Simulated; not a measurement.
DFT, PBE, plane waves, the program's default PAW files: SrCl2, atoms displaced (from the phase in space group 225, mp-23209), 3 atoms. Basis and mesh were picked for this test and aren't claimed converged.

```yaml
cell: 4.95, 4.95, 4.95 Å; 60, 60, 60°
distance_to_the_nearest_atom: 2.93 to 2.98 Å
task: single point
k mesh: 4×4×4
hamiltonian.xc: pbe
kind_of_files: paw
scf.occupations.method: fermi_dirac
scf.occupations.width: 0.05 eV
output.forces: true
binding of workers (--pin): off
k-point pools (--kpoint-pools): 1
memory maximum (--max-ram): 8GiB
accuracy: medium (default)
basis.precision: auto (default)
basis.xc_grid: 2 (default)
scf.eigensolver.kind: auto (default)
scf.mixing.algorithm: auto (default)
scf.mixing.preconditioner: auto (default)
scf.convergence.dr2_threshold: 1e-07 (default)
scf.lower_state_search: light (default)
k-points after symmetry: 36
bands_at_the_start: 16
electrons: 24
plane waves at Γ: 1687
cutoff (eV): 420
FFT grid: 36×36×36
symmetry_operations: 1
```

One run each. The counts of a restarted run leave out the earlier run.

All on 4 threads. Base settings, kept where nothing else is said: earlier_run = none (default) (scf.initial_density.chi_scale, scf.initial_density.normalization, checkpoint.read, checkpoint.density_extrapolation, kpoints.initial_grid not set). The settings tried:
- checkpoint.read = first.ck, earlier_run = first_atom_moved_ang=0.03 orbitals_saved=false
- checkpoint.read = first.ck, earlier_run = first_atom_moved_ang=0 orbitals_saved=false scf.convergence.dr2_threshold=0.001
- checkpoint.read = first.ck, earlier_run = first_atom_moved_ang=0.1 orbitals_saved=false, checkpoint.density_extrapolation = follow_atoms
- scf.initial_density.chi_scale = 0, scf.initial_density.normalization = cell
- checkpoint.read = first.ck, earlier_run = first_atom_moved_ang=0.1 orbitals_saved=false, checkpoint.density_extrapolation = none
- checkpoint.read = first.ck, earlier_run = first_atom_moved_ang=0 orbitals_saved=false kpoints.mp_grid.grid=2×2×2
- scf.initial_density.chi_scale = 0.1
- checkpoint.read = first.ck, earlier_run = first_atom_moved_ang=0.1 orbitals_saved=false
- checkpoint.read = first.ck, earlier_run = first_atom_moved_ang=0 orbitals_saved=false hamiltonian.xc=lda
- checkpoint.read = first.ck, earlier_run = first_atom_moved_ang=0.3 orbitals_saved=false
- kpoints.initial_grid = auto
- checkpoint.read = first.ck, earlier_run = first_atom_moved_ang=0 orbitals_saved=true scf.convergence.dr2_threshold=0.001
- the base settings
- checkpoint.read = first.ck, earlier_run = first_atom_moved_ang=0.03 orbitals_saved=true, checkpoint.density_extrapolation = none

Question: Which settings need the fewest SCF iterations (all cycles of the run, searches included), which the most, and do any fail to converge?

Answer: Fewest SCF iterations (all cycles of the run, searches included), with those close behind: checkpoint.read = first.ck, earlier_run = first_atom_moved_ang=0 orbitals_saved=false scf.convergence.dr2_threshold=0.001 (2); checkpoint.read = first.ck, earlier_run = first_atom_moved_ang=0 orbitals_saved=true scf.convergence.dr2_threshold=0.001 (2); checkpoint.read = first.ck, earlier_run = first_atom_moved_ang=0.03 orbitals_saved=false (4); checkpoint.read = first.ck, earlier_run = first_atom_moved_ang=0 orbitals_saved=false kpoints.mp_grid.grid=2×2×2 (4); checkpoint.read = first.ck, earlier_run = first_atom_moved_ang=0.1 orbitals_saved=false (5); checkpoint.read = first.ck, earlier_run = first_atom_moved_ang=0.1 orbitals_saved=false, checkpoint.density_extrapolation = follow_atoms (5). Most among those that reach the base run's result: kpoints.initial_grid = auto (10); checkpoint.read = first.ck, earlier_run = first_atom_moved_ang=0.1 orbitals_saved=false, checkpoint.density_extrapolation = none (8); scf.initial_density.chi_scale = 0.1 (8); checkpoint.read = first.ck, earlier_run = first_atom_moved_ang=0.03 orbitals_saved=true, checkpoint.density_extrapolation = none (7); scf.initial_density.chi_scale = 0, scf.initial_density.normalization = cell (7). All converged.

```
setting                                                                                                                                   SCF iterations (all cycles of the run, searches included)  applications of H to a band        end
----------------------------------------------------------------------------------------------------------------------------------------  ---------------------------------------------------------  ---------------------------  ---------
checkpoint.read = first.ck, earlier_run = first_atom_moved_ang=0 orbitals_saved=false scf.convergence.dr2_threshold=0.001                                                                         2                         8958  converged
checkpoint.read = first.ck, earlier_run = first_atom_moved_ang=0 orbitals_saved=true scf.convergence.dr2_threshold=0.001                                                                          2                         5134  converged
checkpoint.read = first.ck, earlier_run = first_atom_moved_ang=0.03 orbitals_saved=false                                                                                                          4                        10671  converged
checkpoint.read = first.ck, earlier_run = first_atom_moved_ang=0 orbitals_saved=false kpoints.mp_grid.grid=2×2×2                                                                                  4                        10541  converged
checkpoint.read = first.ck, earlier_run = first_atom_moved_ang=0.1 orbitals_saved=false                                                                                                           5                        10732  converged
checkpoint.read = first.ck, earlier_run = first_atom_moved_ang=0.1 orbitals_saved=false, checkpoint.density_extrapolation = follow_atoms                                                          5                        10732  converged
the base settings                                                                                                                                                                                 6                        11129  converged
checkpoint.read = first.ck, earlier_run = first_atom_moved_ang=0.3 orbitals_saved=false                                                                                                           6                        11381  converged
checkpoint.read = first.ck, earlier_run = first_atom_moved_ang=0 orbitals_saved=false hamiltonian.xc=lda                                                                                          6                        12650  converged
scf.initial_density.chi_scale = 0, scf.initial_density.normalization = cell                                                                                                                       7                        11989  converged
checkpoint.read = first.ck, earlier_run = first_atom_moved_ang=0.03 orbitals_saved=true, checkpoint.density_extrapolation = none                                                                  7                        10782  converged
scf.initial_density.chi_scale = 0.1                                                                                                                                                               8                        13580  converged
checkpoint.read = first.ck, earlier_run = first_atom_moved_ang=0.1 orbitals_saved=false, checkpoint.density_extrapolation = none                                                                  8                        12556  converged
kpoints.initial_grid = auto                                                                                                                                                                      10                        12982  converged
```

Keys are those of the program.
